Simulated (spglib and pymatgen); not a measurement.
Simulated powder pattern, Fe Kα, λ = 1.93735 Å (kinematic, ideal powder, no thermal factors, no anomalous dispersion; the 14 strongest lines at most, above 1 %, up to 2θ = 90°):

```
2θ (°)  I/Imax (%)
------  ----------
28.52          8.3
37.26           14
43.60           41
44.05          100
46.29           15
53.71           52
60.86          7.7
61.93          2.3
65.47           14
71.58           20
73.57           17
79.41           18
84.21           14
89.59           13
```

### Question
To which candidate does the pattern belong?
(A) EuCoGe3, I4mm (No. 107), a = b = 4.2886 Å, c = 9.8585 Å, α = β = γ = 90.00°
(B) EuGe3Pt, I4mm (No. 107), a = b = 4.4827 Å, c = 10.0217 Å, α = β = γ = 90.00°
(C) Eu(AgGe)2, I4/mmm (No. 139), a = b = 4.3700 Å, c = 10.8960 Å, α = β = γ = 90.00°

### Answer
A, EuCoGe3, I4mm (No. 107), a = b = 4.2886 Å, c = 9.8585 Å, α = β = γ = 90.00°

Other candidates: EuGe3Pt, DFT-relaxed, Materials Project mp-19763; Eu(AgGe)2, DFT-relaxed, Materials Project mp-1206337.

The structure is the DFT-relaxed one (GGA, GGA+U or r2SCAN) of Materials Project entry mp-10690. (spglib and pymatgen; tolerance 0.01 Å.)
